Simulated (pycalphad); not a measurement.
Computed with pycalphad from the COST 507 light-alloy database (1999), at 1 atm. No gas phase is included, though pure Zn would boil below 1290 K. The database dates from 1999; later assessments differ in places, in temperatures and in the compounds included. Amounts are mole fractions of atoms.

Give the equilibrium state of Cr-47.2Zn (at.%) at 1290 K.


```
T = 1290.00 K, P = 101325 Pa, N = 1 mol of atoms
G = -69186 J/mol, H = 34804 J/mol, S = 80.61 J/(mol K)  (SER reference)
chemical potentials (J/mol): Cr -54235, Zn -85911
phase             fraction      x(Cr)      x(Zn)
LIQUID              0.5182     0.0893     0.9107
BCC_A2              0.4818     1.0000   3.49e-05
```

Give the equilibrium state of Cr-47.2Zn (at.%) at 530 K.


```
T = 530.00 K, P = 101325 Pa, N = 1 mol of atoms
G = -19205 J/mol, H = 5621 J/mol, S = 46.84 J/(mol K)  (SER reference)
chemical potentials (J/mol): Cr -14277, Zn -24718
phase             fraction      x(Cr)      x(Zn)
CRZN13              0.5083     0.0714     0.9286
BCC_A2              0.4917     1.0000   3.93e-05
```

Database names, with the compositions (at.%) that they take in these runs: CRZN13: Zn 93 Cr 7. BCC_A2 is bcc.
